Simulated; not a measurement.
Input:

Input for the program:
```yaml
crystal:
  periodic: [false, false, false]
  atoms:
    - {symbol: O, position_ang: [-0.85177096, -0.26286977, -1.11410600]}
    - {symbol: O, position_ang: [-0.78317183, -0.24781217, 0.26778959]}
    - {symbol: N, position_ang: [0.38790164, 0.11808364, 0.85166684]}
    - {symbol: O, position_ang: [1.29552886, 0.40735875, 0.10110793]}
basis:
  gaussian:
    orbitals: def2-TZVPD
hamiltonian:
  xc: {name: r2SCANh}
total_charge: -1
output: {forces: true}
```

Q: Which total energy does the run end on?

A: -280.24923 Eh (r2SCANh/def2-TZVPD). The basis has 157 functions.

It need not be the lowest isomer of its formula. Whether it binds its extra electron was not tested at this geometry.
